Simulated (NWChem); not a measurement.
fluoroethylene carbonate (C$_{3}$H$_{3}$FO$_{3}$); SMILES O=C1OC[C@@H](O1)F

```xyz
10

O     -0.6185    -2.1962     0.2271
C     -0.1825    -1.1153     0.0369
O      1.0645    -0.7030     0.3252
C      1.2619     0.6124    -0.1461
C     -0.1549     1.0942    -0.4348
F     -0.6297     1.8319     0.6013
O     -0.8748    -0.0858    -0.5352
H      1.7411     1.2233     0.6302
H      1.8884     0.5963    -1.0518
H     -0.2791     1.6791    -1.3577
```
Atoms are numbered in this order, from 1.

All runs: NWChem. Pople sets run with spherical d functions. All runs use the structure optimised with PBE0/def2-SVP. Static field.

```csv
level,basis functions,isotropic polarisability (bohr³),anisotropy (bohr³)
PBE/6-31G*,104,37.8,19.1
PBE/6-31+G*,132,44.8,19.9
PBE/def2-SVP,113,37.5,18.5
PBE/def2-SVPD,176,47.2,19.2
```
